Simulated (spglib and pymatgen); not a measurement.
**NaCu$_{2}$O$_{3}$ in Pmmn**

Space group Pmmn, origin choice 1 (No. 59); a = 3.7925 Å, b = 10.0825 Å, c = 3.9157 Å, α = 90.00°, β = 90.00°, γ = 90.00°

```
atom  site  symmetry       x       y       z
----  ----  --------  ------  ------  ------
Na      2a       mm2  0.0000  0.0000  0.6957
Cu      4e       m..  0.5000  0.1586  0.1566
O       4e       m..  0.0000  0.1800  0.0905
O       2b       mm2  0.5000  0.0000  0.3922
```

Problem. Expand the sites to the full conventional cell.

Solution. 12 atoms, in fractional coordinates:

```csv
atom,x,y,z
Na,0.0000,0.0000,0.6957
Na,0.5000,0.5000,0.3043
Cu,0.0000,0.3414,0.8434
Cu,0.0000,0.6586,0.8434
Cu,0.5000,0.1586,0.1566
Cu,0.5000,0.8414,0.1566
O,0.0000,0.1800,0.0905
O,0.0000,0.8200,0.0905
O,0.5000,0.3200,0.9095
O,0.5000,0.6800,0.9095
O,0.0000,0.5000,0.6078
O,0.5000,0.0000,0.3922
```

Coordinates from mp-1101698 of the Materials Project (computed, not measured). (spglib and pymatgen; tolerance 0.01 Å.)
